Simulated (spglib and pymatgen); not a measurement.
Space group Pm-3m (No. 221); a = b = c = 2.572 Å, α = β = γ = 90.00°

```tsv
atom	site	symmetry	x	y	z
Be	1a	m-3m	0.0000	0.0000	0.0000
Co	1b	m-3m	0.5000	0.5000	0.5000
```

All Co atoms are moved by 0.15 Å along [010], the rest is kept.

Which space group has the crystal after this change?

Tetragonal, point group 4mm (order 8, from 48), Pearson symbol tP2. (No energy is implied.) Sites in one of the equivalent settings:

Space group P4mm (No. 99); a = 2.572 Å, b = 2.572 Å, c = 2.572 Å, α = 90.00°, β = 90.00°, γ = 90.00°

```csv
atom,site,symmetry,x,y,z
Be,1a,4mm,0.0000,0.0000,0.0000
Co,1b,4mm,0.5000,0.5000,0.5583
```

Coordinates from mp-2773 of the Materials Project (computed, not measured). Analysis: spglib and pymatgen, 0.01 Å.
